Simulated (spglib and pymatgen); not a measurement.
```xyz
4
Lattice="2.0556 1.1868 7.7342 -2.0556 1.1868 7.7342 0.0000 -2.3736 7.7342" Properties=species:S:1:pos:R:3 pbc="T T T"
Tm     2.0556     1.1868     7.7342
Tl     0.0000     0.0000    11.6012
Se     0.0000     0.0000     6.1786
Se     0.0000     0.0000    17.0239
```

Problem. Determine the space group and list the independent atoms.

Solution. Trigonal, point group -3m, Pearson symbol hR4; the primitive cell holds 4 atoms. Sites, in one of the equivalent choices of origin:

Space group R-3m, hexagonal axes (No. 166); a = 4.1112 Å, b = 4.1112 Å, c = 23.2025 Å, α = 90.00°, β = 90.00°, γ = 120.00°

```
atom  site  symmetry       x       y       z
----  ----  --------  ------  ------  ------
Tm      3a       -3m  0.0000  0.0000  0.0000
Tl      3b       -3m  0.0000  0.0000  0.5000
Se      6c        3m  0.0000  0.0000  0.2663
```

Structure: Materials Project mp-1067280, relaxed with DFT. Worked out with spglib and pymatgen to 0.01 Å.
